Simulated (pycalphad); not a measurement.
Computed with pycalphad from the COST 507 light-alloy database (1999), at 1 atm. The database dates from 1999; later assessments differ in places, in temperatures and in the compounds included. Kinetics are ignored, which matters at the lower temperatures.

## Al-2.35Mg-0.24Cu (at.%): equilibrium cooling sequence

| T (°C) | phases above | phases below |
|---|---|---|
| 648.2 | liquid | fcc + liquid |
| 610.7 | fcc + liquid | fcc |
| 358.5 | fcc | fcc + SPHASE |
| 246.8 | fcc + SPHASE | fcc + SPHASE + TAU |
| 212.2 | fcc + SPHASE + TAU | fcc + TAU |

Changes were sought between steps of 25 K, so a narrower field can be missed.

Database names, with the compositions (at.%) that they take in these runs: SPHASE: Al 50 Mg 25 Cu 25; TAU: Al 51-55 Mg 39 Cu 6-10.
